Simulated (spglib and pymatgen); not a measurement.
```
CaLaFeSbO6
1.0
    5.54298     0.00000     0.00000
   -0.17874     5.68319     0.00000
   -0.06920    -0.05848     7.98505
Ca La Fe Sb O
2 2 2 2 12
Cartesian
  2.59639   3.12685   2.02341
  5.21086   5.34213   5.98479
  0.07615   0.24117   1.98987
  2.66496   2.54148   5.98080
  2.74006  -0.02704   4.00211
 -0.14733   2.77858   7.98345
  5.40491   2.82381   3.97975
  2.53832   5.61451   7.98105
  2.15827   0.11858   6.07981
  4.89444   2.67468   2.07212
  4.31202   1.08777   7.60336
  1.48873   1.73194   3.61004
  4.36465   1.15224   4.38778
  1.67827   1.58686   0.44956
  0.33529   2.98593   5.89935
  3.10174   5.47196   1.91402
  3.80036   3.92929   4.35425
  1.03948   4.48869   0.37370
  3.67895   4.04855   7.54826
  0.94302   4.47062   3.61723
```

Compute the reciprocal basis b1, b2, b3 (a_i·b_j = 2π δ_ij).

rows in 1/Å:
```
1.1335  0.0357  0.0101
0.0000  1.1056  0.0081
0.0000  0.0000  0.7869
```

Zone volume 0.9861 Å⁻³.

Reduce the Γ-centred 6×6×4 Monkhorst–Pack mesh by symmetry and time reversal: how many points are left?

76 of 144.

Coordinates from mp-1639336 of the Materials Project (computed, not measured). Worked out with spglib and pymatgen to 0.01 Å.
